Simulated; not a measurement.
Worked example: self-consistent single point of InP (F-43m, 2 atoms in the cell) in the unnamed code.

Computed with PBE0 (plane waves, PAW; the unnamed code).

```xyz
2
Lattice="0.0000 2.9115 2.9115 2.9115 0.0000 2.9115 2.9115 2.9115 0.0000" Properties=species:S:1:pos:R:3 pbc="T T T"
In     0.0000     0.0000     0.0000
P      1.4558     1.4558     1.4558
```

Reference input (self-consistent single point, DFT, PBE0, plane waves, default PAW files): basis.ecutwfc = 420 eV; kpoints.mp_grid.grid = 7 7 7; hamiltonian.xc = pbe0; hamiltonian.pseudopotentials = {kind: paw}, with the files named one by one; scf.occupations.method = gaussian; scf.occupations.width = 0.02 eV. This run's input differs from it in these lines:

Input for the unnamed code:
```diff
@@ -10,3 +10,3 @@
 basis:
-  ecutwfc: 420.0
+  ecutwfc: 250.0
 kpoints:
```

Log, with long lists cut:

```
   [... inner SCF lines left out ...]
SCF 1 stopped early in 5 iterations: F = -6352.818244 eV  dr2 = 2.16e-6
Functional: x = 0.75 pbe(κ = 0.804, μ = 0.2195149727645171) + 0.25 exact, c = pbe(β = 0.06672455060314922)
Exchange kernel: α = 0.2500, full range, Wigner–Seitz truncation, v(0) = 22858.0045 eV·Å³, q-mesh 7×7×7, nearest image of the exchange supercell L = 28.82 Å, …
SCF 2 stopped early in 5 iterations: F = -6356.868127 eV  dr2 = 8.28e-6
hybrid outer 1: dexx = +9.038e-3 eV, tail = 2.94e-5 eV
Exchange kernel: α = 0.2500, full range, Wigner–Seitz truncation, v(0) = 22858.0045 eV·Å³, q-mesh 7×7×7, nearest image of the exchange supercell L = 28.82 Å, …
SCF 3 converged in 4 iterations: F = -6356.868154 eV  dr2 = 3.60e-9
hybrid outer 2: dexx = +6.644e-7 eV, tail = 1.41e-8 eV, Δε = 2.82e-3 eV (about 9.79e-5 eV left of the loop's levels)
hybrid SCF converged: 2 outer / 9 inner (+5 warm-up), last move |dexx| = 6.64e-7 eV, tail = 1.41e-8 eV
Stability not checked (fock_operator)
Free energy (F): -6356.868154 eV
Frozen-core exchange: fock
Internal energy: -6356.868154 eV  (E = F + TS)
E sigma→0 (E₀):  -6356.868154 eV
Fermi energy:    7.632938 eV
--- Forces (eV/Å), atoms counted from 1 ---
  atom   1  In     0.00000000    -0.00000000    -0.00000000
  atom   2  P     -0.00000000     0.00000000     0.00000000
--- Stress (GPa, compression-positive) ---
        2.995847       0.000000      -0.000000
       -0.000000       2.995847       0.000000
       -0.000000       0.000000       2.995847
  P = ⅓ Tr σ = 2.9958 GPa (29.958 kbar)
  The stress holds the Pulay correction. Without it, at fixed plane waves, as pw.x and ABINIT print it: P = -23.2109 GPa
```

The run converged, with 14 iterations in all over 3 SCF loops. Against the reference run the free energy rises by 552 meV/atom, the pressure goes from 2.84 to 3.00 GPa and the gap on the mesh goes from 2.219 to 2.280 eV.

The starting cell comes from a database of computed structures (which also holds hypothetical and non-ambient phases and stackings), without a prior relaxation at this level. Its lattice was rescaled by a random factor within 2.5 % of one. The unnamed code's pressure includes its estimate of the finite-basis (Pulay) stress. Without the estimate this run gives -23.21 GPa. The cutoff lies below the one recommended for these files.
